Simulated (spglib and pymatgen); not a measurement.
TiAs2 in Pnnm

Space group Pnnm (No. 58); a = 8.941 Å, b = 13.241 Å, c = 3.492 Å, α = β = γ = 90.00°

```
atom  site  symmetry       x       y       z
----  ----  --------  ------  ------  ------
Ti      4g       ..m  0.3273  0.0073  0.0000
Ti      4g       ..m  0.5180  0.2474  0.0000
As      4g       ..m  0.0120  0.4003  0.0000
As      4g       ..m  0.2245  0.1976  0.0000
As      4g       ..m  0.1137  0.0579  0.5000
As      4g       ..m  0.8326  0.1641  0.0000
```

Problem. Decompose the zone-centre vibrations into irreducible representations and say which are IR or Raman active.

Solution. Point group mmm, 24 atoms in the primitive cell, 72 modes. Γ = 12Ag + 12B1g + 6B2g + 6B3g + 6Au + 6B1u + 12B2u + 12B3u. Acoustic: B1u + B2u + B3u. IR active: 5B1u + 11B2u + 11B3u. Raman active: 12Ag + 12B1g + 6B2g + 6B3g. Silent: 6Au. (Labels as in phonopy's character tables, standard setting.)

Coordinates from mp-604647 of the Materials Project (computed, not measured). (spglib and pymatgen; tolerance 0.01 Å.)
